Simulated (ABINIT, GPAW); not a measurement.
A GPAW input for a self-consistent single point of NaS (P1, 8 atoms in the cell) (DFT PBEsol, plane waves, GPAW PAW datasets PBEsol (made by gpaw-setup)):

```python
from ase import Atoms
from ase.units import GPa
from gpaw import GPAW, PW, FermiDirac

atoms = Atoms(['Na', 'Na', 'Na', 'Na', 'S', 'S', 'S', 'S'],
              cell=[[4.451550, 0.000000, 0.000000],
                    [-2.225775, 3.855155, 0.000000],
                    [0.000000, 0.000000, 10.175800]],
              scaled_positions=[[0.043136, 0.024404, 0.013118],
                                [-0.056408, -0.000655, 0.492640],
                                [0.343899, 0.664427, 0.243408],
                                [0.643779, 0.310311, 0.751370],
                                [0.353983, 0.663702, 0.644412],
                                [0.658080, 0.307324, 0.344149],
                                [0.693208, 0.377298, 0.150181],
                                [0.320323, 0.653189, 0.860722]],
              pbc=True)

calc = GPAW(mode=PW(850),
            xc='PBEsol',
            kpts={'size': (4, 4, 2), 'gamma': True},
            occupations=FermiDirac(0.01),
            nbands=-4,
            convergence={'density': 1e-05, 'energy': 1e-05, 'bands': -2},
            symmetry={'symmorphic': False, 'tolerance': 0.0005},
            maxiter=150)

atoms.calc = calc

energy = atoms.get_potential_energy()
print('Energy (eV):', round(energy, 6))
forces = atoms.get_forces()
print('Forces (eV/Ang):')
print(forces.round(5))
stress = atoms.get_stress()
print('Stress (GPa, Voigt):', (stress / GPa).round(4))
```

**Question.** Write the same calculation as an input for ABINIT.

**Answer.** This is the input that was run; spellings and numerical settings could be chosen otherwise.

```
# NaS, PseudoDojo nc-sr-04 PBEsol standard
pp_dirpath "./"
pseudos "Na.upf, S.upf"
acell 3*1.0 Angstrom
rprim
         4.4515500000    0.0000000000    0.0000000000
        -2.2257750000    3.8551550000    0.0000000000
         0.0000000000    0.0000000000   10.1758000000
natom 8
ntypat 2
znucl 11 16
typat 1 1 1 1 2 2 2 2
xcart
         0.2602233144    0.1777877064    0.2522522543
         3.7343442036    7.2804153204    9.4732086128
         0.0983008838    4.8404750212    4.6806080749
         4.1104036542    2.2606736998   14.4484507051
         0.1861790390    4.8351932606   12.3917045075
         4.2432703103    2.2389128458    6.6178046258
         4.2444564319    2.7486865292    2.8879017998
        -0.0527571771    4.7586040884   16.5512322661
ecut 1197 eV
occopt 3
tsmear 0.01 eV
nband 39
kptopt 1
ngkpt 4 4 2
nshiftk 1
shiftk 0 0 0
nstep 50
toldfe 1.0e-09
prtwf 0
prtden 0
```

Basis, cutoffs, solver keys and any potentials are the target program's own. This input uses DFT, PBEsol, plane waves, norm-conserving pseudopotentials (PseudoDojo nc-sr-04 PBEsol standard).

The starting cell comes from a database of computed structures (which also holds hypothetical and non-ambient phases and stackings), without a prior relaxation at this level. Its atoms were displaced at random from the sites of space group no. 194.
